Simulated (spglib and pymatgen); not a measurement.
```cif
data_La2Mo2N6
_chemical_formula_sum 'La2 Mo2 N6'
_space_group_name_H-M_alt 'P21/m'
_space_group_IT_number 11
_space_group_name_Hall '-P 2yb'
_cell_length_a 5.83559
_cell_length_b 3.89039
_cell_length_c 7.98779
_cell_angle_alpha 90.000
_cell_angle_beta 108.905
_cell_angle_gamma 90.000
loop_
_space_group_symop_operation_xyz
  'x, y, z'
  '-x, -y, -z'
  '-x, y+1/2, -z'
  'x, -y+1/2, z'
loop_
_atom_site_label
_atom_site_type_symbol
_atom_site_symmetry_multiplicity
_atom_site_Wyckoff_symbol
_atom_site_fract_x
_atom_site_fract_y
_atom_site_fract_z
_atom_site_occupancy
La1 La 2 e 0.25825 0.75000 0.31052 1
Mo1 Mo 2 e 0.64479 0.25000 0.16917 1
N1 N 2 e 0.54149 0.25000 0.36689 1
N2 N 2 e 0.96873 0.25000 0.23702 1
N3 N 2 e 0.52014 0.75000 0.10974 1
```

Decompose the zone-centre vibrations into irreducible representations and say which are IR or Raman active.

Point group 2/m, 10 atoms in the primitive cell, 30 modes. Γ = 10Ag + 5Bg + 5Au + 10Bu. Acoustic: Au + 2Bu. IR active: 4Au + 8Bu. Raman active: 10Ag + 5Bg. Silent: none. (Labels as in phonopy's character tables, standard setting.)

Structure: Materials Project mp-989534, relaxed with DFT. Worked out with spglib and pymatgen to 0.01 Å.
